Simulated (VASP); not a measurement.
## Ru4W: core-level shifts

Which atoms of Ru4W bind their core electrons more tightly, and does the hole change the order?

Calculated with VASP 6.6.1; PBEsol; plane waves and PAW (Ru_pv, W), in the first sound run; inputs show where later runs differ.

Report form: the programs' logs are mostly left out.

### Step 1. The structure

The cell holds 20 atoms: 16 Ru and 4 W. Cell: a = 6.340 Å, b = 5.491 Å, c = 22.966 Å, α = 90.0°, β = 90.0°, γ = 54.7°. It derives from W. Overlayer: added Ru, how two layers, both faces. Regions: layer 1, 4 atoms (4 Ru); layer 2, 4 atoms (4 Ru); layer 3, 4 atoms (4 W); other layers, 8 atoms (8 Ru). Vacuum lies along c.

### Step 2. Relaxation

The free atoms are relaxed first inside the given cell, which is kept (ISIF = 0), since core levels depend on the positions.

File INCAR:

```
SYSTEM = Ru4W
PREC = Normal
ENCUT = 330
EDIFF = 1E-05
NELM = 100
ISMEAR = 0
SIGMA = 0.1
LREAL = Auto
ALGO = Fast
GGA = PS
NBANDS = 153
LASPH = .TRUE.
LWAVE = .FALSE.
LCHARG = .FALSE.
KPAR = 2
NCORE = 4
IBRION = 2
NSW = 50
ISIF = 0
EDIFFG = -0.05
```

File POSCAR:

```
Ru4W
1.0
    6.3400000000      0.0000000000      0.0000000000
    3.1700000000      4.4830569927      0.0000000000
    0.0000000000      0.0000000000     22.9661139854
Ru W
16 4
Selective dynamics
Direct
    0.0000000000      0.0000000000      0.6952031150  T T T
    0.5000000000      0.0000000000      0.6952031150  T T T
    0.0000000000      0.5000000000      0.6952031150  T T T
    0.5000000000      0.5000000000      0.6952031150  T T T
    0.7500000000      0.5000000000      0.5976015580  T T T
    0.2500000000      0.5000000000      0.5976015580  T T T
    0.7500000000      0.0000000000      0.5976015580  T T T
    0.2500000000      0.0000000000      0.5976015580  T T T
    0.7500000000      0.5000000000      0.4023984420  T T T
    0.2500000000      0.5000000000      0.4023984420  T T T
    0.7500000000      0.0000000000      0.4023984420  T T T
    0.2500000000      0.0000000000      0.4023984420  T T T
    0.0000000000      0.0000000000      0.3047968850  T T T
    0.5000000000      0.0000000000      0.3047968850  T T T
    0.0000000000      0.5000000000      0.3047968850  T T T
    0.5000000000      0.5000000000      0.3047968850  T T T
    0.0000000000      0.0000000000      0.5000000000  F F F
    0.5000000000      0.0000000000      0.5000000000  F F F
    0.0000000000      0.5000000000      0.5000000000  F F F
    0.5000000000      0.5000000000      0.5000000000  F F F
```

File KPOINTS:

```
Automatic mesh
0
Gamma
4 4 1
0 0 0
```

Potentials, in the order of the species: Ru_pv and W (PBE family, release 64).

Started as:

```
mpirun -np 8 vasp_std
```

Run time: 2.6 min. Hardware: 8 MPI ranks of Intel Xeon 6975P-C (Granite Rapids), shared host; peak memory 1.7 GiB.

The PAW data sets were made with PBE, which is usual practice but a small mismatch for other functionals. The data set W keeps the semicore shell frozen, which is cheaper and a little less accurate. The run keeps the 8 symmetry operations of its start, so it cannot find a distortion of lower symmetry.

Relaxation path:

| step | energy less that of the first step (eV) | largest force (eV/Å) |
| --- | --- | --- |
| 1 | 0.0000 | 1.4122 |
| 2 | -0.7197 | 1.2124 |
| 3 | -1.9085 | 0.9731 |
| 4 | -1.9190 | 1.2073 |
| 5 | -2.5107 | 0.9328 |
| 6 | -2.9276 | 0.3042 |
| 7 | -2.9295 | 0.2903 |
| 8 | -2.9678 | 0.0816 |
| 9 | -2.9702 | 0.0179 |

The atoms that moved most (Å):

| atom | dx | dy | dz | length |
| --- | --- | --- | --- | --- |
| Ru1 | 0.000 | 0.000 | -0.451 | 0.451 |
| Ru2 | 0.000 | 0.000 | -0.451 | 0.451 |
| Ru3 | 0.000 | 0.000 | -0.451 | 0.451 |
| Ru4 | 0.000 | 0.000 | -0.451 | 0.451 |
| Ru16 | 0.000 | 0.000 | 0.451 | 0.451 |
| Ru15 | 0.000 | 0.000 | 0.451 | 0.451 |
| Ru14 | 0.000 | 0.000 | 0.451 | 0.451 |
| Ru13 | 0.000 | 0.000 | 0.451 | 0.451 |

Final coordinates:

```xyz
20
Lattice="6.3400 0.0000 0.0000 3.1700 4.4831 0.0000 0.0000 0.0000 22.9661" Properties=species:S:1:pos:R:3
Ru    0.0000    0.0000   15.5148
Ru    3.1700    0.0000   15.5148
Ru    1.5850    2.2415   15.5148
Ru    4.7550    2.2415   15.5148
Ru    6.3400    2.2415   13.5294
Ru    3.1700    2.2415   13.5294
Ru    4.7550    0.0000   13.5294
Ru    1.5850    0.0000   13.5294
Ru    6.3400    2.2415    9.4367
Ru    3.1700    2.2415    9.4367
Ru    4.7550    0.0000    9.4367
Ru    1.5850    0.0000    9.4367
Ru    0.0000    0.0000    7.4513
Ru    3.1700    0.0000    7.4513
Ru    1.5850    2.2415    7.4513
Ru    4.7550    2.2415    7.4513
W     0.0000    0.0000   11.4831
W     3.1700    0.0000   11.4831
W     1.5850    2.2415   11.4831
W     4.7550    2.2415   11.4831
```

This step gave:

```
free energy (TOTEN)     : -197.3986 eV
energy at zero smearing : -197.3016 eV
Fermi energy            : 2.095 eV
```

The forces on the free atoms are under 0.05 eV/Å.

### Step 3. Initial state

The cell without a hole gives, with ICORELEVEL = 1, the Kohn-Sham core levels of the initial state.

File INCAR:

```
SYSTEM = Ru4W
PREC = Normal
ENCUT = 330
EDIFF = 1E-05
NELM = 120
ISMEAR = 0
SIGMA = 0.1
LREAL = Auto
ALGO = Fast
GGA = PS
NBANDS = 153
LASPH = .TRUE.
LORBIT = 11
LWAVE = .FALSE.
LCHARG = .FALSE.
KPAR = 2
NCORE = 4
ICORELEVEL = 1
ISIF = 0
LVHAR = .TRUE.
```

File POSCAR:

```
Ru4W
1.0
    6.3400000000      0.0000000000      0.0000000000
    3.1700000000      4.4830569927      0.0000000000
    0.0000000000      0.0000000000     22.9661139854
Ru W
16 4
Direct
    0.0000000000      0.0000000000      0.6755527983
    0.5000000000      0.0000000000      0.6755527983
    0.0000000000      0.5000000000      0.6755527983
    0.5000000000      0.5000000000      0.6755527983
    0.7500000000      0.5000000000      0.5891024929
    0.2500000000      0.5000000000      0.5891024929
    0.7500000000      0.0000000000      0.5891024929
    0.2500000000      0.0000000000      0.5891024929
    0.7500000000      0.5000000000      0.4108975071
    0.2500000000      0.5000000000      0.4108975071
    0.7500000000      0.0000000000      0.4108975071
    0.2500000000      0.0000000000      0.4108975071
    0.0000000000      0.0000000000      0.3244472017
    0.5000000000      0.0000000000      0.3244472017
    0.0000000000      0.5000000000      0.3244472017
    0.5000000000      0.5000000000      0.3244472017
    0.0000000000      0.0000000000      0.5000000000
    0.5000000000      0.0000000000      0.5000000000
    0.0000000000      0.5000000000      0.5000000000
    0.5000000000      0.5000000000      0.5000000000
```

File KPOINTS:

```
Automatic mesh
0
Gamma
5 5 1
0 0 0
```

Started as:

```
mpirun -np 8 vasp_std
```

Elapsed: 46 s, on 8 MPI ranks; peak memory 1.7 GiB; 4.8 min of CPU time.

These are scalar-relativistic Kohn-Sham levels of the ground state, with no core hole, so they are not binding energies.

Numbers from this step:

- free energy (TOTEN): -197.3724 eV
- energy at zero smearing: -197.2678 eV
- Fermi energy: 2.091 eV

The two shallowest core shells; atoms whose shallowest level rounds to another's at 0.01 eV are left out. Core levels, by row:

| atom | shell | level below the Fermi level (eV) |
| --- | --- | --- |
| Ru1 | 3d | 269.9 |
| Ru1 | 4s | 72.61 |
| Ru5 | 3d | 270.2 |
| Ru5 | 4s | 73.01 |
| W17 | 5p | 38.44 |
| W17 | 4f | 28.58 |

### Step 4. Core hole, atom Ru4

This step: final-state core hole with the electron kept at the Fermi level, PBEsol; plane waves and PAW (Ru_pv, Ru_pv, W) (VASP 6.6.1).

A core electron of Ru4 (3d) is moved to the Fermi level; this atom comes first in POSCAR as a species of its own.

INCAR, as its differences from that of step 3:

```diff
@@ -12,3 +12,2 @@
 LASPH = .TRUE.
-LORBIT = 11
 LWAVE = .FALSE.
@@ -17,4 +16,7 @@
 NCORE = 4
-ICORELEVEL = 1
+ICORELEVEL = 2
+CLNT = 1
+CLN = 3
+CLL = 2
+CLZ = 1
 ISIF = 0
-LVHAR = .TRUE.
```

POSCAR, as its differences from that of step 3:

```diff
@@ -5,5 +5,6 @@
     0.0000000000      0.0000000000     22.9661139854
-Ru W
-16 4
+Ru Ru W
+1 15 4
 Direct
+    0.5000000000      0.5000000000      0.6755527983
     0.0000000000      0.0000000000      0.6755527983
@@ -11,3 +12,2 @@
     0.0000000000      0.5000000000      0.6755527983
-    0.5000000000      0.5000000000      0.6755527983
     0.7500000000      0.5000000000      0.5891024929
```

KPOINTS is that of step 3.

Potentials, in the order of the species: Ru_pv, Ru_pv and W (PBE family, release 64).

Started as:

```
mpirun -np 8 vasp_std
```

Run time: 74 s. Hardware: 8 MPI ranks; peak memory 1.7 GiB.

This run has no spin polarisation.

This step gave:

```
free energy (TOTEN)     : -453.5744 eV
energy at zero smearing : -453.4674 eV
Fermi energy            : 2.052 eV
```

This is the reference for holes on Ru.

### Step 5. Core hole, atom Ru3

The same hole on the next atom.

INCAR is that of step 4.

POSCAR, as its differences from that of step 4:

```diff
@@ -8,6 +8,6 @@
 Direct
-    0.5000000000      0.5000000000      0.6755527983
+    0.0000000000      0.5000000000      0.6755527983
     0.0000000000      0.0000000000      0.6755527983
     0.5000000000      0.0000000000      0.6755527983
-    0.0000000000      0.5000000000      0.6755527983
+    0.5000000000      0.5000000000      0.6755527983
     0.7500000000      0.5000000000      0.5891024929
```

KPOINTS is that of step 4.

Started as:

```
mpirun -np 8 vasp_std
```

Elapsed: 80 s, on 8 MPI ranks; peak memory 1.7 GiB; 8.4 min of CPU time.

Against the hole on Ru4 the energy differs by +0.00 eV.

### Step 6. Core hole, atom Ru5

INCAR is that of step 5.

POSCAR, as its differences from that of step 5:

```diff
@@ -8,7 +8,7 @@
 Direct
-    0.0000000000      0.5000000000      0.6755527983
+    0.7500000000      0.5000000000      0.5891024929
     0.0000000000      0.0000000000      0.6755527983
     0.5000000000      0.0000000000      0.6755527983
+    0.0000000000      0.5000000000      0.6755527983
     0.5000000000      0.5000000000      0.6755527983
-    0.7500000000      0.5000000000      0.5891024929
     0.2500000000      0.5000000000      0.5891024929
```

KPOINTS is that of step 5.

Started as:

```
mpirun -np 8 vasp_std
```

Elapsed: 80 s, on 8 MPI ranks; peak memory 1.8 GiB; 8.5 min of CPU time.

Against the hole on Ru4 the energy differs by +0.49 eV.

### Step 7. Summary

This step: core-level shifts, PBEsol; plane waves and PAW (VASP 6.6.1).

This step runs nothing: it gathers the runs above.

A positive shift is a higher binding energy. Cost is wall time times ranks on a shared host. Core-level shifts:

| atom | region | shell | Kohn-Sham level below the Fermi level (eV) | initial-state shift (eV) | final-state shift (eV) | shifts are from | cost (core minutes) |
| --- | --- | --- | --- | --- | --- | --- | --- |
| Ru4 | layer 1 | 3d | 269.9 | 0 | 0 | Ru4 | 9.87 |
| Ru3 | layer 1 | 3d | 269.9 | 0 | 4.06e-6 | Ru4 | 10.67 |
| Ru5 | layer 2 | 3d | 270.2 | 0.3355 | 0.4873 | Ru4 | 10.67 |

### Step 8. What came out

- Ru5 3d (layer 2), from Ru4: initial state +0.34 eV, final state +0.49 eV

What this shows: Against Ru4, Ru5 is shifted by +0.34 eV in the initial state and by +0.49 eV with the hole (energies extrapolated to zero smearing). Ru3 has the level of the reference atom in both states, as equivalent sites do. Only these atoms were given a hole, so other sites aren't ranked. The difference of the two pictures holds the screening of the hole, but also the cell's limits: holes repeat 5.5 Å apart, and the electron from the core stays in the cell, where it moves the Fermi energy by -0.05 to -0.04 eV, less than the shifts themselves. Cell size, mesh and smearing weren't varied between the hole runs, and no dipole correction was applied to the slab. On their mesh the free atoms carry forces of up to 0.13 eV/Å, since the relaxation used another. The other core electrons are frozen, spin-orbit splitting and multiplets are absent, and only shifts between atoms of one element are meaningful. Not tabulated here, as repeats of values shown or as unfit to read for their mesh, reference level or band range: core levels (core hole).

[Lines on the potential files, build, host, timing and source positions are cut from VASP's logs without a mark.]

[Logs are printed without paths, hosts, clocks, repeated set-up lines and the standing remarks that a program may print on its own settings, such as how far it seeks lower states.]

[Hosts, paths, dates, database ids (printed as entryN), source tags and the programs' standing remarks are cut or masked in the printed files.]
